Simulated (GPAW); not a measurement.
Input and output of a self-consistent single point for CdTe (R3m, 2 atoms in the cell) (GPAW).

Level of theory: PBE, GPAW PAW datasets PBE (gpaw-data 1.0.1) (plane waves; GPAW).

The change in words: lattice scaled by 0.98; ecut: 550 eV → 825 eV; setups: default → {Te: 16}. Reference geometry:
```xyz
2
Lattice="0.0000 3.2497 3.2497 3.2497 0.0000 3.2497 3.2497 3.2497 0.0000" Properties=species:S:1:pos:R:3 pbc="T T T"
Cd     0.0289     0.0289     0.0289
Te     1.6249     1.6249     1.6249
```

Reference input (self-consistent single point, DFT PBE, plane waves, GPAW PAW datasets PBE (gpaw-data 1.0.1)): mode = pw; ecut = 550 eV; xc = PBE; kpts = 3 3 3; mesh shift (steps) = 0 0 0; occupations.name = fermi-dirac; occupations.width = 0.05 eV; nbands = -6; convergence.density = 1e-05 e/electron; convergence.energy = 1e-05 eV/electron; convergence.bands = -4; symmetry.symmorphic = false. This run's input differs from it in these lines:

```diff
@@ -5,5 +5,5 @@
 atoms = Atoms(['Cd', 'Te'],
-              cell=[[0.000000, 3.249720, 3.249720],
-                    [3.249720, 0.000000, 3.249720],
-                    [3.249720, 3.249720, 0.000000]],
+              cell=[[0.000000, 3.184726, 3.184726],
+                    [3.184726, 0.000000, 3.184726],
+                    [3.184726, 3.184726, 0.000000]],
               scaled_positions=[[0.004442, 0.004442, 0.004442],
@@ -12,4 +12,5 @@
 
-calc = GPAW(mode={'name': 'pw', 'ecut': 550},
+calc = GPAW(mode={'name': 'pw', 'ecut': 825},
             xc='PBE',
+            setups={'Te': '16'},
             kpts=(3, 3, 3),
```

Log, with long lists cut:

```
     iter     time        total  log10-change:
                         energy   eigst   dens
iter:   1 --:--:--    -4.972934   +0.34
iter:   2 --:--:--    -4.922277   -1.30  -1.41
iter:   3 --:--:--    -4.761162   -1.41  -1.44
iter:   4 --:--:--    -4.747610   -3.32  -1.85
iter:   5 --:--:--    -4.763309   -2.02  -1.86
iter:   6 --:--:--    -4.727267   -3.01  -2.32
iter:   7 --:--:--    -4.725290   -4.11  -2.75
iter:   8 --:--:--    -4.723300   -3.77  -2.87
iter:   9 --:--:--    -4.723347   -4.86  -3.45
iter:  10 --:--:--    -4.723292c  -5.33  -3.49
iter:  11 --:--:--    -4.723286c  -5.87  -3.65
   [... lines left out ...]
iter:  24 --:--:--    -4.723281c  -7.50c -4.57
iter:  25 --:--:--    -4.723281c  -8.89c -4.62
iter:  26 --:--:--    -4.723281c  -7.27  -4.64
iter:  27 --:--:--    -4.723281c  -8.34c -4.91
iter:  28 --:--:--    -4.723282c  -7.79c -4.88
iter:  29 --:--:--    -4.723282c  -8.00c -4.80
iter:  30 --:--:--    -4.723281c  -7.85c -4.92
iter:  31 --:--:--    -4.723281c  -9.19c -4.87
iter:  32 --:--:--    -4.723281c  -8.79c -4.85
iter:  33 --:--:--    -4.723281c  -8.64c -4.88
iter:  34 --:--:--    -4.723281c  -9.75c -4.95
iter:  35 --:--:--    -4.723281c  -8.58c -4.97
iter:  36 --:--:--    -4.723281c  -9.82c -5.34c
Converged after 36 iterations.

Dipole moment: (-5.207287, -5.207287, -5.207287) |e|*Ang

Energy contributions relative to reference atoms: (reference = -336963.801774)

Kinetic:        +18.480227
Potential:      -15.779245
External:        +0.000000
XC:              -7.587454
Entropy (-ST):   -0.000015
Local:           +0.163198
SIC:             +0.000000
--------------------------
Free energy:     -4.723289
Extrapolated:    -4.723281

Showing only first 2 kpts
 Kpt  Band  Eigenvalues  Occupancy
  0    12      4.40167    1.99981
  0    13      4.40167    1.99981
  0    14      5.28951    0.00042
  0    15      8.68654    0.00000

  1    12      1.51180    2.00000
  1    13      2.88772    2.00000
  1    14      7.25396    0.00000
  1    15      9.48993    0.00000

Fermi level: 4.86573

Gap: 0.888 eV
Transition (v -> c):
  (s=0, k=0, n=13, [0.00, 0.00, 0.00]) -> (s=0, k=0, n=14, [0.00, 0.00, 0.00])
No difference between direct/indirect transitions
Energy (eV): -4.723281

Forces in eV/Ang:
  0 Cd   -0.17308   -0.17308   -0.17308
  1 Te    0.17311    0.17311    0.17311

Stress tensor:
    -0.035823    -0.003805    -0.003805
    -0.003805    -0.035823    -0.003805
    -0.003805    -0.003805    -0.035823
Stress (GPa, Voigt): [-5.7395 -5.7395 -5.7395 -0.6096 -0.6096 -0.6096]
```

The run converged in 36 iterations. GPAW prints stress with tension positive. Against the reference run the pressure goes from 2.62 to 5.74 GPa, the largest force goes from 0.245 to 0.300 eV/Å and the gap on the mesh goes from 0.687 to 0.888 eV.

The starting cell has typed, rounded lattice constants, without a prior relaxation at this level. Its lattice was rescaled by up to half a per cent. One atom was moved a little off its site on purpose. For this run, on top of that: lattice scaled by 0.98. Spin-orbit coupling is off.

Cost on one core of a shared machine: roughly 40 s.
